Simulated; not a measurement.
**TiO2 structure problem**

The cell below is in an arbitrary setting: basis, origin, orientation and order of atoms are not standard.

```
TiO2
1.0
    2.83163     1.78807    -0.51642
    6.30064    -3.19072     1.26616
    5.38713    -2.67460    -1.95582
O Ti
4 2
Cartesian
 11.70542  -2.81674  -1.34467
  3.64370   0.62239  -0.28990
  7.59604  -2.37348  -0.10855
  4.92145  -1.60895  -1.00960
  6.73824  -1.41515  -1.49366
  9.88856  -3.01051  -0.86058
```

Problem. Determine the space group and list the independent atoms.

Solution. Tetragonal, point group 4/mmm, Pearson symbol tP6; the primitive cell holds 6 atoms. Sites, in one of the equivalent choices of origin:

Space group P4₂/nmc, origin choice 1 (No. 137); a = 3.389 Å, b = 3.389 Å, c = 5.340 Å, α = 90.00°, β = 90.00°, γ = 90.00°

```json
[
 {"atom": "Ti", "site": "2a", "symmetry": "-4m2", "x": "0.0000", "y": "0.0000", "z": "0.0000"},
 {"atom": "O", "site": "4d", "symmetry": "2mm.", "x": "0.0000", "y": "0.5000", "z": "0.1569"}
]
```

The structure was relaxed: PBE, not spin-polarised, no dispersion term. The cell is a decorated prototype, which may or may not be a known phase. (spglib and pymatgen; tolerance 0.01 Å.)
